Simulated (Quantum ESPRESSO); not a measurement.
Worked example: self-consistent single point of CaF₂ (I4mm, 3 atoms in the cell) in Quantum ESPRESSO.

Method: PBE, PseudoDojo standard norm-conserving (PBE) pseudopotentials (plane waves; Quantum ESPRESSO 7.5).

The change in words: lattice scaled by 0.98; K_POINTS: automatic 6 6 6 0 0 0 → automatic 11 11 11 0 0 0. Reference geometry:
```
CELL_PARAMETERS angstrom
      1.94005    -1.94005     2.74365
      1.94005     1.94005     2.74365
     -1.94005    -1.94005     2.74365
ATOMIC_POSITIONS crystal
  Ca 0.01822 0.99089 0.99089
  F  0.50000 0.75000 0.25000
  F  0.50000 0.25000 0.75000
```

Reference input (self-consistent single point, DFT, PBE, plane waves, PseudoDojo standard norm-conserving (PBE) pseudopotentials): ecutwfc = 85 Ry; occupations = smearing; smearing = fermi-dirac; degauss = 0.00147 Ry; potentials = {Ca: Ca.upf, F: F.upf}; K_POINTS = automatic 6 6 6 0 0 0; conv_thr = 1e-08 Ry. This run's input differs from it in these lines:

```diff
@@ -10,3 +10,3 @@
     ibrav = 7,
-    celldm(1) = 7.33233964,
+    celldm(1) = 7.18569285,
     celldm(3) = 1.4142135624,
@@ -26,7 +26,7 @@
 ATOMIC_POSITIONS angstrom
-Ca    0.03535554   -0.03535554    0.00000000
-F     0.00000000   -1.94005352    1.37182500
-F     0.00000000   -5.82016056    4.11547500
+Ca    0.03464842   -0.03464842    0.00000000
+F     0.00000000   -1.90125245    1.34438850
+F     0.00000000   -5.70375735    4.03316550
 K_POINTS automatic
-6 6 6  0 0 0
+11 11 11  0 0 0
```

Output (repeated stretches shortened):

```
     Self-consistent Calculation

     iteration #  1     ecut=    85.00 Ry     beta= 0.70

     total energy              =    -176.42855010 Ry
     estimated scf accuracy    <       0.32112003 Ry

     iteration #  2     ecut=    85.00 Ry     beta= 0.70

     total energy              =    -176.51461762 Ry
     estimated scf accuracy    <       0.24571130 Ry

     iteration #  3     ecut=    85.00 Ry     beta= 0.70

     total energy              =    -176.56649108 Ry
     estimated scf accuracy    <       0.00181439 Ry

   [... 4 blocks of this kind left out ...]

     iteration #  8     ecut=    85.00 Ry     beta= 0.70

     total energy              =    -176.56719253 Ry
     estimated scf accuracy    <       0.00000001 Ry

     iteration #  9     ecut=    85.00 Ry     beta= 0.70
     End of self-consistent calculation

     Number of k-points >= 100: set verbosity='high' to print the bands.

     the Fermi energy is     9.6864 ev

!    total energy              =    -176.56719253 Ry
     estimated scf accuracy    <          8.0E-11 Ry
     smearing contrib. (-TS)   =       0.00000000 Ry
     internal energy E=F+TS    =    -176.56719253 Ry

     convergence has been achieved in   9 iterations

     Forces acting on atoms (cartesian axes, Ry/au):

     atom    1 type  1   force =    -0.00735841    0.00735841    0.00000000
     atom    2 type  2   force =     0.00367921   -0.00367921    0.00000000
     atom    3 type  2   force =     0.00367921   -0.00367921    0.00000000

     Total force =     0.012745     Total SCF correction =     0.000006

          total   stress  (Ry/bohr**3)                   (kbar)     P=       64.78
   0.00043949   0.00000258   0.00000000           64.65        0.38        0.00
   0.00000258   0.00043949   0.00000000            0.38       64.65        0.00
   0.00000000   0.00000000   0.00044208            0.00        0.00       65.03

   JOB DONE.
```

The run converged in 9 iterations. Against the reference run the free energy goes up by 17.8 meV/atom, the pressure goes from 0.83 to 6.48 GPa, the largest force goes from 0.199 to 0.268 eV/Å and the gap on the mesh goes from 7.243 to 7.625 eV.

The starting cell has typed, rounded lattice constants, without a prior relaxation at this level. Its lattice was rescaled by up to half a per cent. One atom was moved a little off its site on purpose. For this run, on top of that: lattice scaled by 0.98. With a pressure of about 6 GPa the cell is away from its equilibrium volume at this level.

Cost on one core of a shared machine: roughly 4 min.
